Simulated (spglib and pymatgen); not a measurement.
YbAs: one structure

```
CELL_PARAMETERS angstrom
      0.00000     2.98510     2.98510
      2.98510     0.00000     2.98510
      2.98510     2.98510     0.00000
ATOMIC_POSITIONS crystal
  Yb 0.50000 0.50000 0.50000
  As 0.00000 0.00000 0.00000
```

Compute the reciprocal basis b1, b2, b3 (a_i·b_j = 2π δ_ij).

rows in 1/Å:
```
-1.0524   1.0524   1.0524
 1.0524  -1.0524   1.0524
 1.0524   1.0524  -1.0524
```

Zone volume 4.663 Å⁻³.

Reduce the Γ-centred 7×7×7 Monkhorst–Pack mesh by symmetry and time reversal: how many points are left?

20 of 343.

Coordinates from mp-600 of the Materials Project (computed, not measured). (spglib and pymatgen; tolerance 0.01 Å.)
